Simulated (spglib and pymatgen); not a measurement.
A powder of Ca(Ni2Sn)2 is tetragonal.

Simulated powder pattern, Mo Kα, λ = 0.71073 Å (kinematic, ideal powder, no thermal factors, no anomalous dispersion; the 18 strongest lines at most, above 1 %, up to 2θ = 45°):

```
2θ (°)  I/Imax (%)
------  ----------
7.53            34
10.66          8.7
13.03           14
14.97          9.9
16.90           53
19.79          100
21.42           18
22.71          5.9
22.74           18
24.99          8.7
27.24           13
30.47          6.3
32.37          6.2
33.14           28
38.23          5.8
38.65          7.7
39.44          8.3
41.44          6.2
```

Problem. What lattice and cell parameters give these lines?

Solution. Centring I, a = b = 7.649 Å, c = 7.786 Å, α = β = γ = 90.00°. Lines: 7.53° (110), 10.66° (200), 13.03° (211), 14.97° (202), 16.90° (310), 19.79° (213), 21.42° (400), 22.71° (411), 22.74° (330), 24.99° (323), 27.24° (413), 30.47° (440), 32.37° (600), 33.14° (523), 38.23° (543), 38.65° (406), 39.44° (336), 41.44° (730). The structure behind the pattern has space group I4/mcm (No. 140); the lines alone need not fix it.

The structure is the DFT-relaxed one (GGA, GGA+U or r2SCAN) of Materials Project entry mp-510484. (spglib and pymatgen; tolerance 0.01 Å.)
